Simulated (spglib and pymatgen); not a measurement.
Space group C2/m (No. 12); a = 10.5518 Å, b = 4.5103 Å, c = 7.3810 Å, α = γ = 90.00°, β = 133.18°

| atom | site | symmetry | x | y | z |
|---|---|---|---|---|---|
| Sm | 4i | m | 0.4648 | 0.0000 | 0.2112 |
| Al | 4i | m | 0.1644 | 0.0000 | 0.6141 |
| Zn | 4i | m | 0.1642 | 0.0000 | 0.2150 |

What layers does a cut along (110) meet, and what is the surface unit cell?

Surface mesh 5.738 Å × 5.840 Å, angle 100.8°, area 32.91 Å². The stacking repeats (up to a lateral shift) every 3.891 Å. Layers (atoms within 0.1 Å grouped), per mesh:

```csv
layer,height (Å),atoms,gap to next (Å)
1,0.00,Zn Al,1.17
2,1.17,Sm,0.27
3,1.44,Sm,1.17
4,2.61,Al Zn,1.28
```

Coordinates from mp-1219110 of the Materials Project (computed, not measured). (spglib and pymatgen; tolerance 0.01 Å.)
